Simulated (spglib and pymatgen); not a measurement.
Space group R-3m, hexagonal axes (No. 166); a = 3.748 Å, b = 3.748 Å, c = 28.137 Å, α = 90.00°, β = 90.00°, γ = 120.00°

```csv
atom,site,symmetry,x,y,z
Y,6c,3m,0.0000,0.0000,0.2162
Cl,6c,3m,0.0000,0.0000,0.3895
```

Question: Decompose the zone-centre vibrations into irreducible representations and say which are IR or Raman active.

Answer: Point group -3m, 4 atoms in the primitive cell, 12 modes. Γ = 2A1g + 2Eg + 2A2u + 2Eu. Acoustic: A2u + Eu. IR active: A2u + Eu. Raman active: 2A1g + 2Eg. Silent: none. (Labels as in phonopy's character tables, standard setting.)

Question: Which tensor components does the point group allow?

Answer: 
```
Property                                                                                              Result
------------------------  ----------------------------------------------------------------------------------
Point group                                                                                              -3m
Centre of inversion                                                                                      yes
Chiral (Sohncke) group                                                                                    no
Spontaneous polarisation                                                                           forbidden
Dielectric tensor                                                      2 independent; non-zero ε11, ε22, ε33
Piezoelectric tensor                                                                                all zero
Elastic tensor            6 independent; non-zero C11, C12, C13, C14, C22, C23, C24, C33, C44, C55, C56, C66
```

(Cartesian frame: a along x, b in the xy plane; Voigt indices.)

Structure: Materials Project mp-540884, relaxed with DFT. By spglib and pymatgen, symprec 0.01 Å.
